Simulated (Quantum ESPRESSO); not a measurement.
Field gradients of Tl₂SnF₆ from a PBE PAW density (pw.x of a modified build of Quantum ESPRESSO, JTH datasets) with the all-electron reconstruction of Petrilli and co-workers. The input of pw.x:

```
&CONTROL
  calculation = 'scf'
  prefix = 'x'
  pseudo_dir = './pseudo'
  outdir = './out'
  tprnfor = .true.
/
&SYSTEM
  ibrav = 0
  nat = 9
  ntyp = 3
  ecutwfc = 45
  ecutrho = 180
  occupations = 'fixed'
  nbnd = 45
/
&ELECTRONS
  conv_thr = 1e-11
/
ATOMIC_SPECIES
Tl 204.380 Tl.GGA_PBE-JTH.UPF
Sn 118.710 Sn.GGA_PBE-JTH.UPF
F 18.998 F.GGA_PBE-JTH.UPF
CELL_PARAMETERS angstrom
    6.006419867585     0.000000000000     0.000000000000
   -3.003209933793     5.201712191124     0.000000000000
    0.000000000000     0.000000000000     4.807580000000
ATOMIC_POSITIONS crystal
Tl     0.666667000000     0.333333000000     0.313840000000
Tl     0.333333666667     0.666666333333     0.686160000000
Sn     0.000000333333    -0.000000333333     0.000000000000
F      0.837890849680     0.162109150320     0.766598536977
F      0.162109816987     0.837890183013     0.233401463023
F      0.837890849680     0.675780699359     0.766598536977
F      0.162109816987     0.324218633974     0.233401463023
F      0.324219300641     0.162109150320     0.766598536977
F      0.675781366026     0.837890183013     0.233401463023
K_POINTS automatic
5 5 5 0 0 0
```
The cell was made here from a computed Materials Project entry: F4 and its equivalents moved by 0.04 Å along (-0.72, 0.42, -0.55), space group kept. The parent is Tl2SnF6 in P-3m1; whether this form has been observed was not checked. Stability against distortions was not tested.

Vzz is the sum of three terms, each taken along its main axis: the smooth valence density, the ions (nucleus and frozen core) with the augmentation charges of all other spheres, and the all-electron minus smooth density in the atom's own sphere. The split hangs on the datasets.  Cores are frozen. Against all-electron runs on small test molecules, this scheme's |Vzz| missed by −6 to +4 % (−29 % in KF) on F. Sn had no test against all-electron runs. Spin–orbit coupling is left out, a limit on Sn.

| site | smooth valence density | ions and other spheres | own sphere | Vzz (a.u.) |
|---|---|---|---|---|
| Sn (atom 3) | 0.018 | -0.017 | (withheld) | (withheld) |
| F (atoms 4, 5, 6, 7, 8, 9) | -0.078 | 0.305 | (withheld) | (withheld) |

**Question.** Some entries are withheld; supply them.

**Answer.** 
- Sn (atom 3), own sphere: 0.228
- Sn (atom 3), Vzz (a.u.): 0.228
- F (atoms 4, 5, 6, 7, 8, 9), own sphere: 1.063
- F (atoms 4, 5, 6, 7, 8, 9), Vzz (a.u.): 1.290
